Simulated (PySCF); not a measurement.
Gas-phase reaction: GeSe + 4 H ⇌ H₂Se + GeH₂

Energies from PySCF (xtb for GFN2), thermal terms from the rigid-rotor harmonic-oscillator model, ideal gas at 1 bar. † marks an energy on the PBE0/def2-TZVP geometry and frequencies; other levels use their own. 6-31G* has spherical d functions here. Open shells (unrestricted): H (multiplicity 2); the rest are closed-shell singlets. GFN2 has no spin-polarisation term. B3LYP is the form with VWN-RPA correlation. Ge, Se: all electrons, no relativistic terms. GeH₂: computed as isolated molecules; such fragments, hydroxides, amides, oligomers or adducts are transient or little studied in the gas. The harmonic model lacks anharmonicity and excited electronic states, which grow with temperature; levels with a mode under 35 cm⁻¹ are left out.

```
level               ΔE electronic, kJ  ΔH°(298 K), kJ  ΔS°(298 K), J/K  ΔG°(1600 K), kJ
------------------  -----------------  --------------  ---------------  ---------------
B3LYP/6-31G*                     -772            -725             -267             -246
GFN2-xTB                         -953            -914             -267             -438
HF/6-31G*                        -591            -539             -267              -57
PBE/def2-SVP                     -729            -684             -266             -206
PBE0/def2-QZVP†                  -751            -703             -267             -224
PBE0/def2-TZVP                   -748            -700             -267             -221
LDA/def2-TZVP†                   -831            -783             -267             -304
ωB97X-V/def2-TZVP†               -790            -742             -267             -263
```
ΔH° is lowest at GFN2-xTB and highest at HF/6-31G*. No reference value is set beside these.
